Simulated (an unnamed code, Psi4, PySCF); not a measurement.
Molecule: NaH, charge 0, multiplicity 1. SMILES: [NaH]
Coordinates optimised at B3LYP-D3(BJ)/def2-TZVP (unnamed code):
```xyz
2

Na     0.0000     0.0000    -0.1568
H      0.0000     0.0000     1.7252
```

Wanted: size of the dipole moment, in D. Conventions: LANL2DZ with its own core potentials from Na on; 6-311+G** with 5d, 6d on Na to Ar in the unnamed code; 6-31G* and kin with 6d, 5d where marked; non-relativistic; spin-orbit terms left out. Ab initio and DFT rows: single points at B3LYP-D3(BJ) geometries (unnamed code).

```json
[
 {"level": "PBE/6-311+G**", "program": "unnamed code", "size of the dipole moment (D)": "5.74"},
 {"level": "B3LYP/STO-3G", "program": "unnamed code", "size of the dipole moment (D)": "5.68"},
 {"level": "B3LYP/LANL2DZ", "program": "unnamed code", "size of the dipole moment (D)": "6.30"},
 {"level": "B3LYP/6-31+G*", "program": "unnamed code", "size of the dipole moment (D)": "5.96"},
 {"level": "B3LYP/def2-SVP", "program": "unnamed code", "size of the dipole moment (D)": "6.00"},
 {"level": "B3LYP/6-311+G**", "program": "unnamed code", "size of the dipole moment (D)": "6.01"},
 {"level": "PBE0/6-311+G**", "program": "unnamed code", "size of the dipole moment (D)": "6.20"},
 {"level": "wB97X-D/6-31G*", "program": "Psi4", "size of the dipole moment (D)": "6.64"},
 {"level": "B3PW91/6-31G* (5d)", "program": "PySCF", "size of the dipole moment (D)": "6.22"}
]
```

No value to compare with is used here. The 9 habitual levels span 5.68 (B3LYP/STO-3G) to 6.64 D (wB97X-D/6-31G*).

The levels are drawn from those run, B3LYP/6-31G* more often than the rest, none by its result; runs whose electronic state is in doubt are left out.
